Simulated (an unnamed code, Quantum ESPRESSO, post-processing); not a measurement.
# 1T-SnTe2, 1 layer: response to a perpendicular field, part 5 of 6

How does 1T-SnTe2, 1 layer respond to a gate-like field without added charge?

Quantum ESPRESSO 7.5; plane-wave DFT, PBE, GBRV ultrasoft pseudopotentials; geometry and cross-check by the unnamed code with PAW datasets.

So far. Step 13 (Band structure: field -0.2 V/Å): By band count these two levels touch or overlap: there is no gap, and they are no band edges. Step 13 (Band structure: field -0.2 V/Å): Upper empty bands that drop with the field can be states of the vacuum, held by the sawtooth; they depend on the cell's width.

## Step 14: Density by pp.x

The density shows how far the electrons spill into the vacuum.

The input, f0.rho.in:

```
&inputpp
  prefix = 'f0'
  outdir = './out'
  filplot = 'f0.rho.dat'
  plot_num = 0
/
```

Command:

```sh
OMP_NUM_THREADS=1 mpirun -n 4 pp.x -in f0.rho.in > f0.rho.out
```

Numbers of over 12 decimals in the logs are rounded to 6 here.

The log of the run:

```text
[banner, memory and clock lines left out]
Program POST-PROC v.7.5 starts

          URL

     ./out/f0.save/

     IMPORTANT: XC functional enforced from input :
     Exchange-correlation= PBE
                           (   1   4   3   4   0   0   0)
     Any further DFT definition will be discarded
     Please, verify this is what you really want

     negative rho (up, down):  5.889E-05 0.000E+00

     Adding external electric field

     Computed dipole along edir(3) :
        Dipole               -0.0000 Ry au,         -0.0000 Debye
        Dipole field         -0.0000 Ry au,

        Potential amp.        0.0000 Ry
        Total length         36.2870 bohr

     Calling punch_plot, plot_num =   0
     Writing data to file  f0.rho.dat
     Message from routine chdens:
     namelist plot not found or invalid, exiting
```

This step gave:

| Property | Result |
| --- | --- |
| electrons by integration | 26.00 e |

Mean over planes. Valence density, planar mean against z:

| z (Å) | valence density, planar mean (e/Å³) |
| --- | --- |
| 4.5 | 7.0e-5 |
| 5.0 | 2.8e-4 |
| 5.5 | 0.00112 |
| 6.0 | 0.00443 |
| 6.5 | 0.0179 |
| 7.0 | 0.0644 |
| 7.5 | 0.155 |
| 8.0 | 0.186 |
| 8.5 | 0.210 |
| 9.0 | 0.240 |
| 9.5 | 0.443 |
| 10.0 | 0.859 |
| 10.5 | 0.445 |
| 11.0 | 0.240 |
| 11.5 | 0.210 |
| 12.0 | 0.186 |
| 12.5 | 0.155 |
| 13.0 | 0.0648 |
| 13.5 | 0.0180 |
| 14.0 | 0.00446 |
| 14.5 | 0.00113 |
| 15.0 | 2.8e-4 |
| 15.5 | 7.0e-5 |

Valence density in the ca plane at fractional y = 0.333, with atoms of Te within 0.2 Å of it. It is the smooth field of the valence electrons, not physical close to the nuclei.

Ten even steps from '0' (0.00 e/Å³) to '9' (0.48 e/Å³), each cell a mean:
```
00000000000000001357875322222221100000000000
00000000000000013698898421111110000000000000
00000000000000014984479521000000000000000000
00000000000000015973459621000000000000000000
00000000000000014895579521000000000000000000
00000000000000002589997421111111000000000000
00000000000000001246664332223322100000000000
00000000000000000112233334445543210000000000
00000000000000000001122345566664210000000000
00000000000000000011122345556654210000000000
00000000000000000123333333344443100000000000
```
Columns run along c (16.0 Å, from fractional 0.06 to 0.86 of the cell), rows up along a (4.1 Å). Atoms in or near the plane, at fractional coordinates: Te at (0.41, 0.67).

The density integrates to 26.000 electrons, as the 26 of the input ask.

## Step 15: Valence density

The input, f2.rho.in:

```
&inputpp
  prefix = 'f2'
  outdir = './out'
  filplot = 'f2.rho.dat'
  plot_num = 0
/
```

Command:

```sh
OMP_NUM_THREADS=1 mpirun -n 4 pp.x -in f2.rho.in > f2.rho.out
```

## Step 16: Charge moved by a field of 0.2 V/Å

Read from the output:

```
largest charge moved across a plane : 0.001136 e/Å²
dipole step                         : -1.230 eV
```

The planar mean by z:

| z (Å) | planar mean (e/Å³) |
| --- | --- |
| 2.0 | 6.2e-8 |
| 2.5 | 1.9e-7 |
| 3.0 | 5.6e-7 |
| 3.5 | 1.7e-6 |
| 4.0 | 5.0e-6 |
| 4.5 | 1.4e-5 |
| 5.0 | 3.9e-5 |
| 5.5 | 9.9e-5 |
| 6.0 | 2.3e-4 |
| 6.5 | 4.7e-4 |
| 7.0 | 6.7e-4 |
| 7.5 | 4.1e-4 |
| 8.0 | 1.9e-4 |
| 8.5 | 1.2e-4 |
| 9.0 | -1.2e-5 |
| 9.5 | -1.6e-4 |
| 10.0 | 1.6e-6 |
| 10.5 | 1.6e-4 |
| 11.0 | 7.6e-6 |
| 11.5 | -1.2e-4 |
| 12.0 | -1.9e-4 |
| 12.5 | -4.3e-4 |
| 13.0 | -6.8e-4 |
| 13.5 | -4.7e-4 |
| 14.0 | -2.2e-4 |
| 14.5 | -9.0e-5 |
| 15.0 | -3.3e-5 |
| 15.5 | -1.2e-5 |
| 16.0 | -3.8e-6 |
| 16.5 | -1.2e-6 |
| 17.0 | -3.6e-7 |
| 17.5 | -1.1e-7 |
| 18.0 | -3.2e-8 |

The running integral, electrons below z by z:

| z (Å) | running integral, electrons below z (e/Å²) |
| --- | --- |
| 2.5 | 9.5e-8 |
| 3.0 | 2.9e-7 |
| 3.5 | 8.7e-7 |
| 4.0 | 2.6e-6 |
| 4.5 | 7.6e-6 |
| 5.0 | 2.1e-5 |
| 5.5 | 5.7e-5 |
| 6.0 | 1.4e-4 |
| 6.5 | 3.3e-4 |
| 7.0 | 6.4e-4 |
| 7.5 | 9.1e-4 |
| 8.0 | 0.00103 |
| 8.5 | 0.00110 |
| 9.0 | 0.00113 |
| 9.5 | 0.00107 |
| 10.0 | 0.00102 |
| 10.5 | 0.00108 |
| 11.0 | 0.00113 |
| 11.5 | 0.00109 |
| 12.0 | 0.00101 |
| 12.5 | 8.6e-4 |
| 13.0 | 5.4e-4 |
| 13.5 | 2.6e-4 |
| 14.0 | 1.1e-4 |
| 14.5 | 4.0e-5 |
| 15.0 | 1.4e-5 |
| 15.5 | 4.5e-6 |
| 16.0 | 1.4e-6 |
| 16.5 | 4.3e-7 |
| 17.0 | 1.3e-7 |
| 17.5 | 3.9e-8 |

## Step 17: Polarisability from the dipole between 0 and 0.1 V/A

Numbers from this step:

```
change of slope in the vacuum : 0.09999 eV/Å
polarisability a cell         : 7.226 Å³
sheet polarisability 4πα/A    : 6.148 Å
```

Change of the potential energy, second field less first against z:

z (Å), change of the potential energy, second field less first (eV) and a bar from the least value:
```
      0.0     -0.346 #######
      0.5     -0.642 
      1.0     -0.592 #
      1.5     -0.542 ##
      2.0     -0.492 ####
      2.5     -0.442 #####
      3.0     -0.392 ######
      3.5     -0.342 #######
      4.0     -0.292 ########
      4.5     -0.242 ##########
      5.0     -0.193 ###########
      5.5     -0.144 ############
      6.0     -0.098 #############
      6.5     -0.057 ##############
      7.0     -0.027 ###############
      7.5     -0.011 ###############
      8.0     -0.004 ###############
      8.5     -0.002 ################
      9.0     -0.003 ################
      9.5     -0.003 ################
     10.0      0.000 ################
     10.5      0.003 ################
     11.0      0.003 ################
     11.5      0.002 ################
     12.0      0.004 ################
     12.5      0.011 ################
     13.0      0.027 ################
     13.5      0.058 #################
     14.0      0.099 ##################
     14.5      0.145 ###################
     15.0      0.194 ####################
     15.5      0.243 ######################
     16.0      0.293 #######################
     16.5      0.343 ########################
     17.0      0.393 #########################
     17.5      0.443 ##########################
     18.0      0.493 ############################
     18.5      0.543 #############################
     19.0      0.593 ##############################
     19.5      0.474 ###########################
```

## Step 18: Dipole against field

Dipole along the normal, dipole moment against applied field:

| applied field (V/Å) | dipole along the normal, dipole moment (e·Å) |
| --- | --- |
| -0.200 | -0.100 |
| 0.000 | 0 |
| 0.100 | 0.0502 |
| 0.200 | 0.100 |

## Step 19: Cross-check with the unnamed code: field 0.1 V/Å

A second code with its own PAW datasets, on the same atoms.

Level of this step: plane-wave DFT, PBE, unnamed-code PAW (unnamed code).

The input, input.yaml:

```yaml
crystal:
  lattice:
    - [4.1298552814, 0.0, 0.0]
    - [-2.0649276407, 3.5765595876, 0.0]
    - [0.0, 0.0, 20.0023461027]
  atoms:
    - { symbol: Te, position: [0.6666666667, 0.3333333333, 0.4108033559] }
    - { symbol: Sn, position: [0.0, 0.0, 0.5000000793] }
    - { symbol: Te, position: [0.3333333333, 0.6666666667, 0.5891965648] }
kpoints:
  mp_grid: { grid: [12, 12, 1] }
hamiltonian:
  xc: pbe
scf:
  occupations: { method: fermi_dirac, width: 0.054 }
  convergence: { dr2_threshold: 1.0e-09 }
efield:
  axis: 3
  dipole_correction: true
  ramp_position: 0.97
  ramp_width: 0.04
  amplitude: 0.1
output:
  write_potential: true
  write_density: true
  volumetric_format: npy
```

Command:

```sh
dft run input.yaml --threads 4 --pin off --max-ram 8192MiB --backend cpu --events-out ev --progress --plain --runs-dir out
```

The log of the run:

```text
[...]
Crystal: 3 atoms, lattice volume = 295.448 Å³
Basis set: ecut = 420 eV, 5671 PW (Γ)
Bands: 28, of which v1, the nominal top of the filled ones, is band 23 counted from 1 (22 counted from 0)
Symmetry: 6 space group operations
k-points: 19 of 144 (time reversal used)
[...]
SCF iter   9: F=-19984.358557 eV  HF=-19984.358557 eV  |F-HF|=6.18e-11  |Δ(HF+E_count)|=   1.20e-9  Δρ=1.56e-7  dr2=6.32e-11  ethr=2.17e-12  p=0.050 e·Å  D=3.07e-2 V/Å  ΔV_dip=-0.61 eV  dr2_dipole=4.78e-12  V_vac-E_F(+/−)=5.70/4.46 eV  ⟨swp⟩=4.9  Hψ=1581  notcnv=0
SCF 1 converged in 9 iterations: F = -19984.358557 eV  dr2 = 6.32e-11
[...]
WARN: The output density's exchange-correlation potential varies sharply where the density is thin. Do not read a vacuum level from v_tot or v_xc, or from such a field of the output density. On a cell that repeats whose density bears no net charge and no dipole along the vacuum's axis use v_es (v_loc + v_h of the components); under efield.dipole_correction with no amplitude use v_es + v_field, which holds any externa [...]
SCF converged after 9 iterations
Free energy (F): -19984.358557 eV
[...]
Internal energy: -19984.344724 eV  (E = F + TS)
E sigma→0 (E₀):  -19984.351640 eV
Entropy (-TS):   -0.013833 eV (-4.611 meV/atom)
Fermi energy:    -0.656794 eV
Dipole field:    D = 0.030717 V/Å  (p = 0.050154 e·Å, saw-weighted, corrected)
Work function:   not extracted (applied field tilts the vacuum); planar V_es + V_field profile in the machine report
[...]
--- Band table (eV; the first three rows and the last of 19) ---
  k-point 0: bands = [... 19 lower, -1.1489, -1.1489, -0.6827, -0.6827, 0.2114, 1.9521, 2.6070, 2.6070, ... 1 higher]
  k-point 1: bands = [... 19 lower, -1.8269, -1.3788, -1.0846, -0.6291, 0.6111, 2.2567, 2.6486, 2.7508, ... 1 higher]
  k-point 2: bands = [... 19 lower, -2.1402, -1.7978, -1.7517, -0.6552, 0.6841, 2.3447, 3.0861, 3.3910, ... 1 higher]
  k-point 18: bands = [... 19 lower, -4.1826, -3.9930, -1.7531, -1.7434, -0.0168, 3.3013, 3.3050, 4.1633, ... 1 higher]
```

The job ended after 4 s (4 threads; peak memory 0.6 GiB).

This step gave:

```
free energy             : -19984.3586 eV
energy at zero smearing : -19984.3516 eV
smearing term TS        : 0.01383 eV
Fermi energy            : -0.6568 eV
dipole along the normal : 0.05015 e·Å
```

At 0.1 V/Å the unnamed code's dipole is 0.0502 e Å against 0.0502 from pw.x.

## Step 20: Cross-check with the unnamed code: field -0.1 V/Å

input.yaml, as its differences from the input of step 19:

```diff
@@ -21,3 +21,3 @@
   ramp_width: 0.04
-  amplitude: 0.1
+  amplitude: -0.1
 output:
```

The log of the run:

```text
[...]
Crystal: 3 atoms, lattice volume = 295.448 Å³
Basis set: ecut = 420 eV, 5671 PW (Γ)
Bands: 28, of which v1, the nominal top of the filled ones, is band 23 counted from 1 (22 counted from 0)
Symmetry: 6 space group operations
k-points: 19 of 144 (time reversal used)
[...]
k-point 0: bands = [... 19 lower, -1.1766, -1.1766, -0.7104, -0.7104, 0.1837, 1.9244, 2.5793, 2.5793, ... 1 higher]
  k-point 1: bands = [... 19 lower, -1.8546, -1.4065, -1.1123, -0.6569, 0.5834, 2.2290, 2.6209, 2.7231, ... 1 higher]
  k-point 2: bands = [... 19 lower, -2.1679, -1.8255, -1.7794, -0.6829, 0.6564, 2.3170, 3.0583, 3.3635, ... 1 higher]
  k-point 18: bands = [... 19 lower, -4.2103, -4.0208, -1.7808, -1.7711, -0.0445, 3.2736, 3.2773, 4.1355, ... 1 higher]
[key lines of the parts left out:]
SCF converged after 9 iterations
Free energy (F): -19984.358558 eV
Fermi energy:    -0.684507 eV
Dipole field:    D = -0.030725 V/Å  (p = -0.050166 e·Å, saw-weighted, corrected)
```

Elapsed: 4.1 s, on 4 threads; peak memory 0.6 GiB; 15 s of CPU time.

Read from the output:

* Fermi energy: -0.6845 eV
* dipole along the normal: -0.05017 e·Å

## Step 21: Dipole against field, the unnamed code

Table of dipole along the normal, dipole moment by applied field:

| applied field (V/Å) | dipole along the normal, dipole moment (e·Å) |
| --- | --- |
| -0.1000 | -0.0502 |
| 0.0000 | -7.1e-6 |
| 0.1000 | 0.0502 |

## Step 22: SCF with pw.x, with smearing = gaussian, degauss = 0.03 and eopreg = 0.02

How much does a setting matter? One run is repeated with a change.

Level of this step: plane-wave DFT, PBE, GBRV ultrasoft pseudopotentials (Quantum ESPRESSO 7.5).

The input, f1.w0.in:

```
&control
  prefix = 'f1.w0'
  outdir = './out'
  pseudo_dir = './pseudo'
  calculation = 'scf'
  tprnfor = .true.
  tefield = .true.
  dipfield = .true.
/
&system
  ibrav = 0
  nat = 3
  ntyp = 2
  ecutwfc = 40
  ecutrho = 200
  occupations = 'smearing'
  smearing = 'gaussian'
  degauss = 0.03
  edir = 3
  emaxpos = 0.97
  eopreg = 0.02
  eamp = 0.00194469
/
&electrons
  conv_thr = 1e-09
  mixing_beta = 0.4
  electron_maxstep = 120
  mixing_mode = 'plain'
/
ATOMIC_SPECIES
  Te  127.6000  te_pbe_v1.uspp.F.UPF
  Sn  118.7100  sn_pbe_v1.4.uspp.F.UPF
CELL_PARAMETERS angstrom
  4.12985528138875 0.00000000000000 0.00000000000000
  -2.06492764069438 3.57655958763599 -0.00000000000000
  0.00000000000000 -0.00000000000000 20.00234610270000
ATOMIC_POSITIONS crystal
  Te  0.666666666667 0.333333333333 0.410803355931
  Sn  0.000000000000 -0.000000000000 0.500000079259
  Te  0.333333333333 0.666666666667 0.589196564811
K_POINTS automatic
  12 12 1 0 0 0
```

Command:

```sh
OMP_NUM_THREADS=1 mpirun -n 4 pw.x -nk 4 -in f1.w0.in > f1.w0.out
```

The log of the run:

```text
[banner, memory and clock lines left out]
Program PWSCF v.7.5 starts
[citation notice left out]

[...]
bravais-lattice index     =            0
     lattice parameter (alat)  =       7.8043  a.u.
     unit-cell volume          =    1993.7828 (a.u.)^3
     number of atoms/cell      =            3
     number of atomic types    =            2
     number of electrons       =        26.00
     number of Kohn-Sham states=           17
     kinetic-energy cutoff     =      40.0000  Ry
     charge density cutoff     =     200.0000  Ry
     scf convergence threshold =      1.0E-09
     mixing beta               =       0.4000
     number of iterations used =            8  plain     mixing
     Exchange-correlation=  SLA  PW   PBX  PBC
                           (   1   4   3   4   0   0   0)

[...]
PseudoPot. # 1 for Te read from file:
     ./pseudo/te_pbe_v1.uspp.F.UPF
     Pseudo is Ultrasoft + core correction, Zval =  6.0
     Generated by new atomic code, or converted to UPF format
     Using radial grid of  891 points,  5 beta functions with:
                l(1) =   0
                l(2) =   0
                l(3) =   1
                l(4) =   1
                l(5) =   2
     Q(r) pseudized with  6 coefficients,  rinner =    1.800   1.800   1.800
                                                       1.800   1.800

     PseudoPot. # 2 for Sn read from file:
     ./pseudo/sn_pbe_v1.4.uspp.F.UPF
     Pseudo is Ultrasoft + core correction, Zval = 14.0
     Generated by new atomic code, or converted to UPF format
     Using radial grid of  891 points,  6 beta functions with:
                l(1) =   0
                l(2) =   0
                l(3) =   1
                l(4) =   1
                l(5) =   2
                l(6) =   2
     Q(r) pseudized with  8 coefficients,  rinner =    1.350   1.350   1.350
                                                       1.350   1.350

     atomic species   valence    mass     pseudopotential
     Te                6.00   127.60000     Te( 1.00)
     Sn               14.00   118.71000     Sn( 1.00)

     No symmetry found

[...]
number of k points=    74  Gaussian smearing, width (Ry)=  0.0300
[...]
Dense  grid:    95457 G-vectors     FFT dimensions: (  36,  36, 180)

     Smooth grid:    68277 G-vectors     FFT dimensions: (  32,  32, 160)

     Initial potential from superposition of free atoms

     starting charge      24.9995, renormalised to      26.0000

     negative rho (up, down):  1.872E-04 0.000E+00

     Adding external electric field

     Computed dipole along edir(3) :
        Dipole                0.0000 Ry au,          0.0000 Debye
        Dipole field          0.0000 Ry au,

        E field amplitude [Ha a.u.]:  1.9447E-03
        Potential amp.        0.1441 Ry
        Total length         37.0430 bohr

     Starting wfcs are   17 randomized atomic wfcs

     Self-consistent Calculation

     iteration #  1     ecut=    40.00 Ry     beta= 0.40
     Davidson diagonalization with overlap
     ethr =  1.00E-02,  avg # of iterations =  2.7

     negative rho (up, down):  2.379E-05 0.000E+00

     Adding external electric field

     Computed dipole along edir(3) :
        Dipole                0.3578 Ry au,          0.9093 Debye
        Dipole field          0.0023 Ry au,

        E field amplitude [Ha a.u.]:  1.9447E-03
        Potential amp.       -0.0230 Ry
        Total length         37.0430 bohr

     total energy              =    -212.18467846 Ry
     estimated scf accuracy    <       0.42706609 Ry

     iteration #  2     ecut=    40.00 Ry     beta= 0.40
[...]
negative rho (up, down):  1.506E-05 0.000E+00

[...]
Dipole               -0.4034 Ry au,         -1.0253 Debye
[...]
E field amplitude [Ha a.u.]:  1.9447E-03
[...]
total energy              =    -212.16263996 Ry
     estimated scf accuracy    <       0.37097368 Ry

     iteration #  3     ecut=    40.00 Ry     beta= 0.40
[...]
negative rho (up, down):  1.613E-05 0.000E+00

[...]
Dipole                0.1288 Ry au,          0.3273 Debye
[...]
E field amplitude [Ha a.u.]:  1.9447E-03
[...]
total energy              =    -212.17411799 Ry
     estimated scf accuracy    <       1.10222335 Ry

     iteration #  4     ecut=    40.00 Ry     beta= 0.40
[...]
negative rho (up, down):  2.363E-05 0.000E+00

[...]
Dipole                0.1057 Ry au,          0.2686 Debye
[...]
E field amplitude [Ha a.u.]:  1.9447E-03
[...]
total energy              =    -212.25535450 Ry
     estimated scf accuracy    <       0.01225391 Ry

     iteration #  5     ecut=    40.00 Ry     beta= 0.40
[...]
negative rho (up, down):  4.639E-05 0.000E+00

[...]
Dipole                0.0881 Ry au,          0.2240 Debye
[...]
E field amplitude [Ha a.u.]:  1.9447E-03
[...]
total energy              =    -212.25729711 Ry
     estimated scf accuracy    <       0.00174813 Ry

     iteration #  6     ecut=    40.00 Ry     beta= 0.40
[...]
negative rho (up, down):  5.329E-05 0.000E+00

[...]
Dipole                0.0970 Ry au,          0.2467 Debye
[...]
E field amplitude [Ha a.u.]:  1.9447E-03
[...]
total energy              =    -212.25752481 Ry
     estimated scf accuracy    <       0.00055702 Ry

[...]
iteration # 10     ecut=    40.00 Ry     beta= 0.40
[...]
negative rho (up, down):  5.818E-05 0.000E+00

[...]
Dipole                0.0950 Ry au,          0.2413 Debye
[...]
E field amplitude [Ha a.u.]:  1.9447E-03
[...]
total energy              =    -212.25764969 Ry
     estimated scf accuracy    <       0.00000012 Ry

     iteration # 11     ecut=    40.00 Ry     beta= 0.40
[...]
negative rho (up, down):  5.847E-05 0.000E+00

[...]
Dipole                0.0949 Ry au,          0.2412 Debye
[...]
E field amplitude [Ha a.u.]:  1.9447E-03
[...]
total energy              =    -212.25764971 Ry
     estimated scf accuracy    <          4.4E-09 Ry

     iteration # 12     ecut=    40.00 Ry     beta= 0.40
[...]
negative rho (up, down):  5.863E-05 0.000E+00

[...]
Dipole                0.0949 Ry au,          0.2413 Debye
[...]
E field amplitude [Ha a.u.]:  1.9447E-03
[...]
total energy              =    -212.25764971 Ry
     estimated scf accuracy    <          7.9E-09 Ry

     iteration # 13     ecut=    40.00 Ry     beta= 0.40
[...]
negative rho (up, down):  5.890E-05 0.000E+00

[...]
Dipole                0.0949 Ry au,          0.2413 Debye
[...]
E field amplitude [Ha a.u.]:  1.9447E-03
[...]
End of self-consistent calculation

          k = 0.0000 0.0000 0.0000 (  8531 PWs)   bands (ev):

   -22.7191 -22.7191 -22.6925 -22.6923 -22.6923 -13.3552 -12.0882  -7.0414
    -2.7645  -1.7661  -1.7661  -1.3069  -1.3069  -0.4057   1.3398   2.0061
     2.0061

          k = 0.0000 0.0962 0.0000 (  8511 PWs)   bands (ev):

   -22.7200 -22.7180 -22.6930 -22.6922 -22.6917 -13.2911 -12.0433  -7.0529
    -2.7341  -2.4473  -1.9976  -1.7104  -1.2529  -0.0038   1.6487   2.0466
     2.1527

[...]
the Fermi energy is    -1.2415 ev

!    total energy              =    -212.25764971 Ry
     estimated scf accuracy    <          1.4E-10 Ry
     smearing contrib. (-TS)   =      -0.00908531 Ry
     internal energy E=F+TS    =    -212.24856440 Ry

     The total energy is F=E-TS. E is the sum of the following terms:
     one-electron contribution =    -668.25487672 Ry
     hartree contribution      =     340.81248679 Ry
     xc contribution           =     -71.82682470 Ry
     ewald contribution        =     187.02096269 Ry
     electric field correction =      -0.00031246 Ry

     convergence has been achieved in  13 iterations

     negative rho (up, down):  5.890E-05 0.000E+00

     Forces acting on atoms (cartesian axes, Ry/au):

     atom    1 type  1   force =    -0.00000004   -0.00000015   -0.00274971
     atom    2 type  2   force =     0.00000004    0.00000029    0.00066696
     atom    3 type  1   force =    -0.00000000   -0.00000013    0.00208274

     Total force =     0.003513     Total SCF correction =     0.000022

[...]
```

Beside the run it was changed from:

| quantity | this run | unchanged run | difference |
| --- | --- | --- | --- |
| dipole along the normal (e·Å) | 0.05024 | 0.05017 | 6.2e-5 |
| free energy (eV) | -2887.912 | -2887.860 | -0.052 |
| SCF iterations | 13 | 10 |  |

The free energy moves by -17 meV an atom.

This run starts from superposed atoms, the unchanged one from a saved density, so their iteration counts don't compare.

The free energy holds the smearing's entropy term, so it moves with degauss by construction.

The physical values in this table move by up to 0.12 %.

(Part 5 of 6 ends here.)

[Logs are printed without paths, hosts, clocks, repeated set-up lines and the standing remarks that a program may print on its own settings, such as how far it seeks lower states.]

[Hosts, paths, dates, database ids (printed as entryN), source tags and the programs' standing remarks are cut or masked in the printed files.]

[Maps of the electrostatic potential energy from the unnamed code leave out the sawtooth potential of an applied field or a dipole correction, so their vacuum need not be flat; planar profiles and work functions include it.]
